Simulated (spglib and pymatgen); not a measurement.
Space group P2₁/m (No. 11); a = 4.481 Å, b = 4.076 Å, c = 8.290 Å, α = 90.00°, β = 102.14°, γ = 90.00°

```csv
atom,site,symmetry,x,y,z
Nd,2e,m,0.5891,0.2500,0.2015
Si,2e,m,0.3321,0.2500,0.5074
Si,2e,m,0.0375,0.7500,0.0922
Ru,2e,m,0.1190,0.7500,0.3877
```

How many optical modes are there at Γ, of which symmetry, and which show in IR and Raman spectra?

Point group 2/m, 8 atoms in the primitive cell, 24 modes. Γ = 8Ag + 4Bg + 4Au + 8Bu. Acoustic: Au + 2Bu. IR active: 3Au + 6Bu. Raman active: 8Ag + 4Bg. Silent: none. (Labels as in phonopy's character tables, standard setting.)

Structure: Materials Project mp-28665, relaxed with DFT. Analysis: spglib and pymatgen, 0.01 Å.
